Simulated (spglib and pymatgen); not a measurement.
Space group P-4m2 (No. 115); a = b = 4.595 Å, c = 10.816 Å, α = β = γ = 90.00°

```csv
atom,site,symmetry,x,y,z
Cs,1c,-4m2,0.5000,0.5000,0.5000
Li,2g,2mm.,0.5000,0.0000,0.1433
I,2e,2mm.,0.0000,0.0000,0.2933
I,1b,-4m2,0.5000,0.5000,0.0000
```

Question: Decompose the zone-centre vibrations into irreducible representations and say which are IR or Raman active.

Answer: Point group -42m, 6 atoms in the primitive cell, 18 modes. Γ = 2A1 + 4B2 + 6E. Acoustic: B2 + E. IR active: 3B2 + 5E. Raman active: 2A1 + 3B2 + 5E. Silent: none. (Labels as in phonopy's character tables, standard setting.)

The structure is the DFT-relaxed one (GGA, GGA+U or r2SCAN) of Materials Project entry mp-569055. By spglib and pymatgen, symprec 0.01 Å.
